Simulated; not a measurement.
# CmAs: which shell does photoemission see at 21.2 and 100 eV? (PBEsol)

The valence band of CmAs mixes several shells. Work out by hand which one leads the spectrum's area at each photon energy.

Filled states come from the projected DOS of the program (PBEsol, plane waves); cross sections σ and asymmetry parameters β are those of free atoms in a Dirac–Hartree–Slater calculation. A shell's area is states × σ × angular factor, which is 1 − β·P₂(cos θ)/2 for unpolarised light, with θ = 45° from the beam and P₂ = 0.250.

**At 21.2 eV** (states counted from 11.2 eV below the zero; other shells add 0.092 to the products' sum of 11.1):

| shell | filled states a cell | cross section (Mb an electron) | β | angular factor | product | share by hand (%) | share in the simulated spectrum (%) |
| --- | --- | --- | --- | --- | --- | --- | --- |
| Cm 6d | 2.14 | 2.98 | 0.63 | 0.92 | 5.88 | 53 | 53 |
| Cm 5f | 7.15 | 0.305 | 1.68 | 0.79 | 1.72 | 15 | 15 |
| As 4p | 3.55 | 1.27 | 1.87 | 0.77 | 3.46 | 31 | 31 |

**At 100 eV** (states counted from 23.4 eV below the zero; other shells add 0.64 to the products' sum of 9.79):

| shell | filled states a cell | cross section (Mb an electron) | β | angular factor | product | share by hand (%) | share in the simulated spectrum (%) |
| --- | --- | --- | --- | --- | --- | --- | --- |
| Cm 6d | 2.18 | 0.0343 | 1.90 | 0.76 | 0.0569 | 1 | 1 |
| Cm 5f | 7.15 | 1.34 | 0.48 | 0.94 | 9.02 | 92 | 92 |
| As 4p | 3.67 | 0.0214 | 0.40 | 0.95 | 0.0747 | 1 | 1 |

Cm 6d leads at 21.2 eV and Cm 5f at 100 eV. Between the two energies σ of Cm 6d changes by a factor 0.012 and that of Cm 5f by 4.4, so their ratio moves 382-fold in favour of the second. The simulated spectrum uses the same rule on the energy-resolved DOS, so the two share columns agree within a few points.

Only crystals where the two columns agree within 4 points and the lead is clear are worked in this form. Free-atom cross sections ignore the solid's final states, no escape depth or background enters, and the count of states a shell hangs on the projection.

The run (SCF, bands and DOS, PBEsol, spin-polarised, CmAs, 2 atoms, k-mesh 12×12×12, cutoff 420 eV, dense mesh 20×20×20) took 13 s on 2 threads of Intel Xeon Platinum 8488C (Sapphire Rapids), shared host.
